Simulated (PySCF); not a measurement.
Excitations are Tamm–Dancoff values on a coarser integration grid. The basis has no diffuse functions, so Rydberg states are missing or too high.

Cartesian coordinates (Å):
SMILES: FC(F)(F)I
```xyz
5

F     -0.7608    -1.0095    -0.6143
C     -0.1491     0.0285    -0.0455
F     -0.7252     0.2640     1.1326
F     -0.3223     1.0975    -0.8220
I      1.9611    -0.3854     0.2136
```
Charge 0, spin multiplicity 1.

What is the computed HOMO, brightest of the four lowest singlets (TDA), dipole moment, LUMO, total energy, T1 excitation (TDA), S1 excitation (TDA) and HOMO–LUMO gap (PBE-D3(BJ)/def2-TZVP // B3LYP-D3(BJ)/def2-TZVP (PySCF 2.14.0))?


```json
{
  "HOMO": "-7.02 eV",
  "brightest of the four lowest singlets (TDA)": "7.65 eV",
  "dipole_moment": "0.60 D",
  "LUMO": "-2.82 eV",
  "total_energy": "-635.1626 Ha",
  "T1 excitation (TDA)": "3.86 eV",
  "S1 excitation (TDA)": "4.60 eV",
  "HOMO–LUMO gap": "4.20 eV"
}
```
